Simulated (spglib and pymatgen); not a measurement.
Space group Immm (No. 71); a = 3.500 Å, b = 3.750 Å, c = 12.554 Å, α = 90.00°, β = 90.00°, γ = 90.00°

```json
[
 {"atom": "Li", "site": "2a", "symmetry": "mmm", "x": "0.0000", "y": "0.0000", "z": "0.0000"},
 {"atom": "Ce", "site": "4i", "symmetry": "mm2", "x": "0.0000", "y": "0.0000", "z": "0.3618"},
 {"atom": "H", "site": "2b", "symmetry": "mmm", "x": "0.5000", "y": "0.0000", "z": "0.0000"},
 {"atom": "O", "site": "2d", "symmetry": "mmm", "x": "0.0000", "y": "0.5000", "z": "0.0000"},
 {"atom": "O", "site": "4i", "symmetry": "mm2", "x": "0.0000", "y": "0.0000", "z": "0.1769"}
]
```

### Question
List the spots of the zero-order Laue zone for the beam along [211].

### Answer
one of each Friedel pair, out to 0.99 1/Å (kinematic intensities, thin crystal, no double diffraction; above 0.5 % of the strongest):

```json
[
 {"hkl": "0 1 -1", "g (1/Å)": "0.278", "d (Å)": "3.593", "I (%)": "100"},
 {"hkl": "0 2 -2", "g (1/Å)": "0.557", "d (Å)": "1.797", "I (%)": "1.4"},
 {"hkl": "2 0 -4", "g (1/Å)": "0.654", "d (Å)": "1.528", "I (%)": "45"},
 {"hkl": "2 -1 -3", "g (1/Å)": "0.674", "d (Å)": "1.483", "I (%)": "21"},
 {"hkl": "2 1 -5", "g (1/Å)": "0.746", "d (Å)": "1.341", "I (%)": "11"},
 {"hkl": "2 -2 -2", "g (1/Å)": "0.798", "d (Å)": "1.254", "I (%)": "0.7"},
 {"hkl": "0 3 -3", "g (1/Å)": "0.835", "d (Å)": "1.198", "I (%)": "13"},
 {"hkl": "2 2 -6", "g (1/Å)": "0.916", "d (Å)": "1.091", "I (%)": "20"},
 {"hkl": "2 -3 -1", "g (1/Å)": "0.986", "d (Å)": "1.014", "I (%)": "8.6"}
]
```

Coordinates from mp-24149 of the Materials Project (computed, not measured). (spglib and pymatgen; tolerance 0.01 Å.)
